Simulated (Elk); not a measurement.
# CrAuS2: spin-resolved bands and density of states

Aim: the bands and densities of states of CrAuS2 in the lowest state of several starts.

Method: PBE; all-electron APW+lo, Dirac cores, scalar-relativistic bands, in Elk 11.2.3 (patched build).

## 1. Set-up

It takes space group R3m (No. 160, trigonal). The conventional cell has a = 3.482 Å, b = 3.482 Å, c = 21.463 Å, α = 90.00°, β = 90.00°, γ = 120.00°. Nearest to Cr lie 6 S at 2.37 to 2.38 Å. Nearest to S lie 1 Au at 2.31 Å and 3 Cr at 2.38 Å. S has 1 Au at 2.31 Å and 3 Cr at 2.37 Å nearest. Nearest to Au lie 2 S at 2.31 Å. Farther neighbours and most contacts between anions are not listed.

## 2. Ground-state run

Bands and densities of states are read from a converged potential, so the magnetic state comes first.

This is the lowest of the starts that converged (antiferro q=(0,0,1/2) +-). Its cell is doubled, so bands are folded, the special points are those of the doubled cell and densities of states count per doubled cell.

Moments are seeded by fields in the spheres (the last three columns under atoms), set against the wanted direction and reduced each loop.

Contents of elk.in:

```
tasks
  0

xctype
  20

rgkmax
  7.0

nempty
  8

swidth
  0.001

reducebf
  0.6

epsengy
  1e-05

maxscl
  100

lmaxi
  2

spinpol
  .true.

sppath
  './'

avec
  3.29029664189 1.89965365191 13.51973060422
  -3.29029664189 1.89965365191 13.51973060422
  0.00000000000 -7.59861460764 27.03946120844

atoms
  3
  'Cr.in'
  2
  0.3332666667 0.3332666667 0.1666333334   0.000000 0.000000 -0.225000
  0.3332666667 0.3332666667 0.6666333334   0.000000 0.000000 0.225000
  'S.in'
  4
  0.9403000000 0.9403000000 0.4701500000   0.000000 0.000000 0.000000
  0.9403000000 0.9403000000 0.9701500000   0.000000 0.000000 0.000000
  0.7253000000 0.7253000000 0.3626500000   0.000000 0.000000 0.000000
  0.7253000000 0.7253000000 0.8626500000   0.000000 0.000000 0.000000
  'Au.in'
  2
  0.8327000000 0.8327000000 0.4163500000   0.000000 0.000000 0.000000
  0.8327000000 0.8327000000 0.9163500000   0.000000 0.000000 0.000000

ngridk
  6 6 3
```

On the command line:

```
> OMP_NUM_THREADS=4 elk
```

Numbers of over 12 decimals in the logs are rounded to 6 here.

What it wrote:

```text
Warning(init1): few empty states an atom for a second variation :    8.000000000
 they are its basis, with spin, DFT+U, afieldc (12 by default), in Hartree-Fock and RDMFT; 30 and more for pressures
Warning(gndstate): core states of species 2 leak from the muffin-tin :   0.5358066411E-03
Warning(gndstate): core states of species 3 leak from the muffin-tin :   0.7978361426E-03

--- INFO.OUT ---
┌─────────────────────────┐
│ Elk code version 11.2.3 │
└─────────────────────────┘

All units are atomic (Hartree, Bohr, etc.)

┌─────────────────────────────────────────────────┐
│ Ground-state run starting from atomic densities │
└─────────────────────────────────────────────────┘

Lattice vectors :
   3.290296642       1.899653652       13.51973060
  -3.290296642       1.899653652       13.51973060
   0.000000000      -7.598614608       27.03946121

Species : 1 (Cr)
 parameters loaded from : Cr.in
 name : chromium
 nuclear charge    :   -24.00000000
 electronic charge :    24.00000000
 atomic mass :    94783.09202
 muffin-tin radius :    2.400000000
 number of radial points in muffin-tin :    993
 inner part over the whole radius :   0.9857795597E-02
 number on inner part of muffin-tin    :    699
 approximate nuclear radius :   0.6987106690E-04
 number of mesh points to nuclear radius :    328
 atomic positions (lattice), magnetic fields (Cartesian) :
  1 :   0.00000000  0.00000000  0.00000000    0.00000000  0.00000000 -0.22500000
  2 :   0.00000000  0.00000000  0.50000000    0.00000000  0.00000000  0.22500000

Species : 2 (S)
 parameters loaded from : S.in
 name : sulphur
 nuclear charge    :   -16.00000000
 electronic charge :    16.00000000
 atomic mass :    58450.91931
 muffin-tin radius :    1.894665168
 number of radial points in muffin-tin :    793
 inner part over the whole radius :   0.9958408939E-02
 number on inner part of muffin-tin    :    552
 approximate nuclear radius :   0.6195814986E-04
 number of mesh points to nuclear radius :    253
 atomic positions (lattice), magnetic fields (Cartesian) :
  1 :   0.60703333  0.60703333  0.30351667    0.00000000  0.00000000  0.00000000
  2 :   0.60703333  0.60703333  0.80351667    0.00000000  0.00000000  0.00000000
  3 :   0.39203333  0.39203333  0.19601667    0.00000000  0.00000000  0.00000000
  4 :   0.39203333  0.39203333  0.69601667    0.00000000  0.00000000  0.00000000

Species : 3 (Au)
 parameters loaded from : Au.in
 name : gold
 nuclear charge    :   -79.00000000
 electronic charge :    79.00000000
 atomic mass :    359048.0562
 muffin-tin radius :    2.411392032
 number of radial points in muffin-tin :   1393
 inner part over the whole radius :   0.9886020334E-02
 number on inner part of muffin-tin    :    996
 approximate nuclear radius :   0.1033733540E-03
 number of mesh points to nuclear radius :    528
 atomic positions (lattice), magnetic fields (Cartesian) :
  1 :   0.49943333  0.49943333  0.24971667    0.00000000  0.00000000  0.00000000
  2 :   0.49943333  0.49943333  0.74971667    0.00000000  0.00000000  0.00000000

Total number of atoms per unit cell :    8
Total muffin-tin volume :    347.2386601
 ratio of muffin-tin to unit cell volume :   0.3424280295

Spin treatment :
 spin-polarised
 global magnetic field (Cartesian) :    0.000000000       0.000000000       0.000000000
 collinear magnetisation in z-direction

Number of Bravais lattice symmetries :    4
Number of crystal symmetries         :    4
Crystal has no inversion symmetry
Complex Hermitian eigensolver will be used

k-point grid :      6     6     3
k-point offset :    0.000000000       0.000000000       0.000000000
k-point set is reduced with full crystal symmetry group
Total number of k-points :       63

Muffin-tin radius times maximum |G+k| :    7.000000000
 using average radius
Maximum |G+k| for APW functions       :    3.255540500
Maximum (1/2)|G+k|²                   :    5.299271973
Maximum |G| for potential and density :    12.00000000
Constant for pseudocharge density :    7
 order of it for each species :   14  14  14
 order of it for pair densities of each species (exact exchange by exxq0 0: 14) :   12   6  12
Radial integration step length :    1

G-vector grid sizes :     54    54   108
Number of G-vectors :    29567

Maximum angular momentum used for
 APW functions            :    8
 outer part of muffin-tin :    6
 inner part of muffin-tin :    2

Number of empty states         :     64
Total number of valence states :    244
Total number of core states    :    156

Third-order local-orbitals added for an l without core states : T
Total number of local-orbitals :    142

Exchange-correlation functional :     20     0     0
 Perdew-Burke-Ernzerhof, Phys. Rev. Lett. 77, 3865 (1996)
 gradient requirement :    1
 generalised gradient approximation (GGA)

Smearing type :    3
 Fermi-Dirac
Smearing width :   0.1000000000E-02
Effective electronic temperature (K) :    315.7750248

Mixing type :    3
 Broyden mixing, J. Phys. A: Math. Gen. 17, L317 (1984)

Kohn-Sham potential initialised from atomic data

┌──────────────────────────────┐
│ Self-consistent loop started │
└──────────────────────────────┘

┌─────────────────┐
│ Loop number : 1 │
└─────────────────┘

Energies :
 Fermi                       :     0.166731
 sum of occupied eigenvalues :     -25571.894645857
 electron kinetic            :      47478.738466184
 core electron kinetic       :      45485.209741483
 Coulomb                     :     -88345.304160941
 Coulomb potential           :     -71885.119323944
 nuclear-nuclear             :     -3243.6329489128
 electron-nuclear            :     -98374.892215681
 Hartree                     :      13273.221003654
 Madelung                    :     -52402.744498969
 xc potential                :     -1165.3465157023
 xc effective B-field        :    -0.180967
 external B-field            :      0.000000
 exchange                    :     -914.92544529857
 correlation                 :     -14.378422980152
 electron entropic           :    -0.13246029765689E-03
 total energy                :     -41795.869695496
 (external B-field energy excluded from total)

Density of states at Fermi energy :    30.42962399
 (states/Hartree/unit cell)

Estimated indirect band gap :   0.2933707358E-02
 from k-point 57 to k-point 1
Estimated direct band gap   :   0.9360650212E-02
 at k-point 37

Charges :
 core                        :    156.0000000
 valence                     :    114.0000000
 interstitial                :    17.15195429
 muffin-tins (core leakage)
  species : 1 (Cr)
   atom 1                    :    21.81557459     ( -0.2234877616E-06)
   atom 2                    :    21.81557459     ( -0.2234877616E-06)
  species : 2 (S)
   atom 1                    :    13.92384436     (  0.5354999635E-03)
   atom 2                    :    13.92384436     (  0.5354999635E-03)
   atom 3                    :    13.93111044     (  0.5357933745E-03)
   atom 4                    :    13.93111044     (  0.5357933745E-03)
  species : 3 (Au)
   atom 1                    :    76.75349347     (  0.8557311669E-03)
   atom 2                    :    76.75349347     (  0.8557311669E-03)
 total in muffin-tins        :    252.8480457
 total calculated charge     :    269.9938156
 total charge                :    270.0000000
 error                       :   0.6184429538E-02

Moments :
 interstitial                :   0.3342102065E-14
 muffin-tins
  species : 1 (Cr)
   atom 1                    :    2.007118705
   atom 2                    :   -2.007118705
  species : 2 (S)
   atom 1                    :   0.1155632793E-02
   atom 2                    :  -0.1155632793E-02
   atom 3                    :  -0.1269860816E-02
   atom 4                    :   0.1269860816E-02
  species : 3 (Au)
   atom 1                    :   0.2069257402E-03
   atom 2                    :  -0.2069257402E-03
 total in muffin-tins        :    0.000000000
 total moment                :   0.3342102065E-14

[... earlier loops left out ...]

┌──────────────────┐
│ Loop number : 22 │
└──────────────────┘

Energies :
 Fermi                       :     0.234600
 sum of occupied eigenvalues :     -25559.358412487
 electron kinetic            :      47505.539068350
 core electron kinetic       :      45484.265892826
 Coulomb                     :     -88368.727975117
 Coulomb potential           :     -71848.789717414
 nuclear-nuclear             :     -3243.6329489128
 electron-nuclear            :     -98458.583320060
 Hartree                     :      13333.488293855
 Madelung                    :     -52444.333116410
 xc potential                :     -1215.7936505692
 xc effective B-field        :    -0.314112
 external B-field            :      0.000000
 exchange                    :     -916.95402426019
 correlation                 :     -14.393064337893
 electron entropic           :    -0.33378412124557E-08
 total energy                :     -41794.535995369
 (external B-field energy excluded from total)

Density of states at Fermi energy :   0.2368239533E-03
 (states/Hartree/unit cell)

Estimated indirect band gap :   0.2535083158E-01
 from k-point 16 to k-point 1
Estimated direct band gap   :   0.3242037296E-01
 at k-point 12

Charges :
 core                        :    156.0000000
 valence                     :    114.0000000
 interstitial                :    15.73324853
 muffin-tins (core leakage)
  species : 1 (Cr)
   atom 1                    :    22.79645571     ( -0.2234885415E-06)
   atom 2                    :    22.79645571     ( -0.2234885415E-06)
  species : 2 (S)
   atom 1                    :    13.58076714     (  0.5354295118E-03)
   atom 2                    :    13.58076714     (  0.5354295118E-03)
   atom 3                    :    13.58645800     (  0.5358066411E-03)
   atom 4                    :    13.58645800     (  0.5358066411E-03)
  species : 3 (Au)
   atom 1                    :    77.16969488     (  0.7978361426E-03)
   atom 2                    :    77.16969488     (  0.7978361426E-03)
 total in muffin-tins        :    254.2667515
 total calculated charge     :    269.9939608
 total charge                :    270.0000000
 error                       :   0.6039239247E-02

Moments :
 interstitial                :  -0.5227081791E-15
 muffin-tins
  species : 1 (Cr)
   atom 1                    :    2.682627252
   atom 2                    :   -2.682627252
  species : 2 (S)
   atom 1                    :   0.1406282031E-01
   atom 2                    :  -0.1406282031E-01
   atom 3                    :  -0.1320979636E-01
   atom 4                    :   0.1320979636E-01
  species : 3 (Au)
   atom 1                    :   0.9949461685E-04
   atom 2                    :  -0.9949461685E-04
 total in muffin-tins        :    0.000000000
 total moment                :  -0.5227081791E-15

┌──────────────────────────────┐
│ Self-consistent loop stopped │
└──────────────────────────────┘

Warning : core states of species 2 leak from the muffin-tin :   0.5358066411E-03

Warning : core states of species 3 leak from the muffin-tin :   0.7978361426E-03

Wrote STATE.OUT
```

Run time: 23 min. Hardware: 4 threads of Arm Neoverse V1, shared host; peak memory 0.86 GiB; 88 min of CPU time.

Spin moment in the muffin-tin sphere by atom:

| atom | spin moment in the muffin-tin sphere (μB) |
| --- | --- |
| Cr1 | 2.68 |
| Cr2 | -2.68 |
| S3 | 0.01 |
| S4 | -0.01 |
| S5 | -0.01 |
| S6 | 0.01 |
| Au7 | 0.00 |
| Au8 | 0.00 |

Numbers from this step:

| Quantity | Value |
| --- | --- |
| density of states at the Fermi level | 8.70e-6 states/eV/cell |
| moment between the spheres | 0 μB |
| magnetization | 0 μB |
| final state | antiferromagnetic |

## 3. Bands and density of states

The potential is kept. Point names follow a standard table for this cell's lattice and can differ from other conventions. The density of states is interpolated from the levels on the mesh (so its value at the Fermi level can differ from the smeared one of the ground-state run), and the bands are solved anew along a path of special points.

Changes to elk.in since step 2:

```diff
@@ -1,3 +1,7 @@
 tasks
-  0
+  10
+  20
+  15
+  33
+  73
 
@@ -42,4 +46,4 @@
   2
-  0.3332666667 0.3332666667 0.1666333334   0.000000 0.000000 -0.225000
-  0.3332666667 0.3332666667 0.6666333334   0.000000 0.000000 0.225000
+  0.3332666667 0.3332666667 0.1666333334   0.000000 0.000000 -0.000225
+  0.3332666667 0.3332666667 0.6666333334   0.000000 0.000000 0.000225
   'S.in'
@@ -57 +61,22 @@
   6 6 3
+
+wplot
+  300 60 1
+  -0.35000 0.25000
+
+plot1d
+  7 84
+  0.00000000 0.00000000 0.00000000
+  -0.26480724 0.26480724 0.00000000
+  -0.73519276 -0.26480724 -1.00000000
+  -0.50000000 -0.50000000 -1.00000000
+  0.00000000 0.00000000 0.00000000
+  -0.50000000 -0.50000000 -0.50000000
+  -0.74012851 -0.25987149 -0.50000000
+
+plot3d
+  0 0 0
+  1 0 0
+  0 1 0
+  0 0 1
+  38 38 75
```

On the command line:

```
> OMP_NUM_THREADS=4 elk
```

What it wrote:

```text
┌─────────────────────────────────┐
│ Elk code version 11.2.3 started │
└─────────────────────────────────┘

Info(readinput): the functional depends on the density's gradient
 muffin-tin radial points multiplied by    2.00000
 (not where nrmtscf is given)

┌───────────────────┐
│ Current task : 10 │
└───────────────────┘
Info(checkmt): changed muffin-tin radius of species 2 (S) from   2.2000 to   1.8947
Info(checkmt): changed muffin-tin radius of species 3 (Au) from   2.8000 to   2.4114

Info(findsymcrys): atomic basis shift (lattice) :
  0.6667333333      0.6667333333      0.8333666666
See GEOMETRY.OUT for new atomic positions

Info(writedos):
 Total density of states written to TDOS.OUT

 Partial density of states written to PDOS_Sss_Aaaaa.OUT
 for all species and atoms

 Spin-quantisation axis :    0.000000000       0.000000000       1.000000000

 Eigenvalues of a random matrix symmetrised with the site
 symmetries in the Yₗₘ basis written to ELMIREP.OUT for all
 species and atoms. Degenerate eigenvalues correspond to
 irreducible representations of each site symmetry group

 Interstitial density of states written to IDOS.OUT

 Fermi energy is at zero in plots

 DOS units are states/Hartree/unit cell

┌───────────────────┐
│ Current task : 20 │
└───────────────────┘

Info(bandstr):
 Band structure plot written to BAND.OUT

 Fermi energy is at zero in plot

 Vertex location lines written to BANDLINES.OUT

┌───────────────────┐
│ Current task : 15 │
└───────────────────┘

Warning(init1): few empty states an atom for a second variation :    8.000000000
 they are its basis, with spin, DFT+U, afieldc (12 by default), in Hartree-Fock and RDMFT; 30 and more for pressures

Info(writelsj):
 muffin-tin L, S and J expectation values written to LSJ.OUT

┌───────────────────┐
│ Current task : 33 │
└───────────────────┘

Info(rhoplot): 3D density plot written to RHO3D.OUT

┌───────────────────┐
│ Current task : 73 │
└───────────────────┘

Info(vecplot):
 3D magnetisation density written to MAG3D.OUT

┌──────────────────┐
│ Elk code stopped │
└──────────────────┘
```

Elapsed: 3.3 min, on 4 threads; peak memory 1 GiB; 12 min of CPU time.

Electronic bands along the path, in eV, zero at the Fermi level; # counts the bands kept:

| point | up #24 | up #25 | up #26 | up #27 | down #24 | down #25 | down #26 | down #27 |
| --- | --- | --- | --- | --- | --- | --- | --- | --- |
| Γ | -1.03 | -1.03 | 0.35 | 0.97 | -1.03 | -1.03 | 0.35 | 0.97 |
| 0.53 of the way | -0.97 | -0.66 | 0.86 | 0.98 | -0.97 | -0.66 | 0.86 | 0.98 |
| C | -1.12 | -0.80 | 0.93 | 1.09 | -1.12 | -0.80 | 0.93 | 1.09 |
| 0.56 of the way | -1.14 | -0.76 | 0.88 | 1.06 | -1.14 | -0.76 | 0.88 | 1.06 |
| C2 | -1.12 | -0.80 | 0.93 | 1.09 | -1.12 | -0.80 | 0.93 | 1.09 |
| 0.53 of the way | -0.76 | -0.59 | 1.09 | 1.20 | -0.76 | -0.59 | 1.09 | 1.20 |
| Y2 | -0.35 | -0.34 | 0.65 | 1.01 | -0.35 | -0.34 | 0.65 | 1.01 |
| 0.44 of the way | -0.62 | -0.62 | 0.61 | 1.00 | -0.62 | -0.62 | 0.61 | 1.00 |
| Γ | -1.03 | -1.03 | 0.35 | 0.97 | -1.03 | -1.03 | 0.35 | 0.97 |
| halfway | -0.80 | -0.76 | 0.49 | 0.97 | -0.80 | -0.76 | 0.49 | 0.97 |
| M2 | -0.60 | -0.54 | 0.57 | 0.72 | -0.60 | -0.54 | 0.57 | 0.72 |
| 0.53 of the way | -1.12 | -0.79 | 1.00 | 1.11 | -1.12 | -0.79 | 1.00 | 1.11 |
| D | -1.03 | -0.99 | 0.79 | 1.04 | -1.03 | -0.99 | 0.79 | 1.04 |

The density of states has structure finer than the step of the table below, so its rows give means over 1 eV, whole bins alone (the curve runs from -9.52 to 6.75 eV). Peaks (eV: height): up = down -4.3: 5.90, -3.9: 5.85, -3.4: 7.66, -2.7: 8.41; Cr1 d up -1.4: 2.16, -1.0: 2.53, -0.8: 2.13, 1.0: 1.09; Cr1 d down 1.1: 2.41, 1.4: 2.05, 1.9: 2.29, 2.3: 2.18; S3 p up -5.0: 0.291, -4.3: 0.271, -3.4: 0.287, -2.4: 0.325; S3 p down -5.7: 0.272, -5.0: 0.307, -4.3: 0.283, -3.4: 0.295.

Density of states against energy, zero at the Fermi level; means over each step; values in states/eV/cell:

| energy (eV) | up = down | Cr1 d up | Cr1 d down | S3 p up | S3 p down | Au7 d up | Au7 d down |
| --- | --- | --- | --- | --- | --- | --- | --- |
| -9 | 0 | 0 | 0 | 0 | 0 | 0 | 0 |
| -8 | 0.0311 | 6.1e-4 | 2.8e-4 | 0.00196 | 0.00216 | 0.00292 | 0.00295 |
| -7 | 1.61 | 0.0400 | 0.0196 | 0.104 | 0.111 | 0.187 | 0.187 |
| -6 | 1.68 | 0.0773 | 0.0320 | 0.104 | 0.110 | 0.148 | 0.148 |
| -5 | 3.16 | 0.173 | 0.0735 | 0.191 | 0.194 | 0.378 | 0.379 |
| -4 | 5.34 | 0.341 | 0.134 | 0.229 | 0.219 | 1.12 | 1.12 |
| -3 | 6.20 | 0.422 | 0.209 | 0.208 | 0.189 | 1.63 | 1.63 |
| -2 | 3.79 | 0.686 | 0.145 | 0.202 | 0.169 | 0.538 | 0.535 |
| -1 | 3.14 | 1.57 | 0.0643 | 0.0931 | 0.120 | 0.183 | 0.185 |
| 0 | 0.0529 | 0.0145 | 0.00490 | 0.00366 | 0.00373 | 0.00205 | 0.00207 |
| 1 | 2.91 | 0.658 | 1.20 | 0.0395 | 0.0613 | 0.0408 | 0.0408 |
| 2 | 3.11 | 0.465 | 1.45 | 0.0707 | 0.0863 | 0.0405 | 0.0399 |
| 3 | 2.07 | 0.0731 | 0.777 | 0.0912 | 0.0659 | 0.0597 | 0.0601 |
| 4 | 1.12 | 0.0366 | 0.187 | 0.0448 | 0.0420 | 0.0429 | 0.0429 |
| 5 | 0.946 | 0.0173 | 0.0473 | 0.0267 | 0.0265 | 0.0243 | 0.0243 |
| 6 | 1.05 | 0.0115 | 0.0246 | 0.0158 | 0.0168 | 0.0152 | 0.0151 |

## 4. What came out

| Property | Result |
| --- | --- |
| state | antiferromagnetic |
| largest moment | 2.68 μB |

Right at the Fermi level (the table gives means over its steps) the density of states is 0 states/eV a cell for spin up and 0 for spin down: a gap in both channels. Within the window shown, the centres of the Cr1 d states of the two spins lie 2.3 eV apart, a rough measure of the splitting of the spins. The state is the lowest of the starts that converged. These are Kohn–Sham levels without spin–orbit coupling. With a GGA and lmaxo under 10 this build's totals carry angular errors that reach some ten meV an atom in oxides, so smaller differences are in doubt.

[Logs and program files are shortened in this print: banners, set-up blocks, solver, clock and traceback lines can be left out without a mark of their own.]

[Logs are printed without paths, hosts, clocks, repeated set-up lines and the standing remarks that a program may print on its own settings, such as how far it seeks lower states.]

[Hosts, paths, dates, database ids (printed as entryN), source tags and the programs' standing remarks are cut or masked in the printed files.]

[Where a cell is said to come from a database of computed structures, the database is the Materials Project.]
